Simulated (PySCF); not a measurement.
Gas-phase reaction: 2 B3O3F3 ⇌ 6 BO + 3 F2

Energies from PySCF (xtb for GFN2), thermal terms from the rigid-rotor harmonic-oscillator model, ideal gas at 1 bar. 'Table' is the NASA 1993 thermochemical table (part measured, part estimated). After a fit of one offset per element over all species, the range-separated, M06-2X, PBE0/def2-QZVP and CCSD(T)/def2-TZVPP enthalpies, where run, lie to one side of the table for B3O3F3 (-22 kJ/mol), BO (+18 kJ/mol): a fault of the table's entry, another state or a shared error of the levels is possible; this was not checked at source. † marks an energy on the PBE0/def2-TZVP geometry and frequencies; other levels use their own. CCSD(T) freezes the core. 6-31G* has spherical d functions here. Open shells (unrestricted): BO (multiplicity 2); the rest are closed-shell singlets. GFN2 has no spin-polarisation term. B3LYP is the form with VWN-RPA correlation. CCSD(T) isn't extrapolated to the basis-set limit. The table's entry may be an old estimate for B3O3F3, BO (not checked at source).

| level | ΔH°(298 K), kJ |
|---|---|
| table | 4730.3 |
| B3LYP/6-31G* | [?] |
| CCSD(T)/def2-SVP† | [?] |
| GFN2-xTB | [?] |
| HF/def2-TZVP† | 4791.6 |
| ωB97X-V/def2-TZVP† | 4904.4 |

**Question.** Fill in the missing entries.

**Answer.** 
- B3LYP/6-31G*, ΔH°(298 K), kJ: 4819.4
- CCSD(T)/def2-SVP†, ΔH°(298 K), kJ: 4746.1
- GFN2-xTB, ΔH°(298 K), kJ: 4061.4
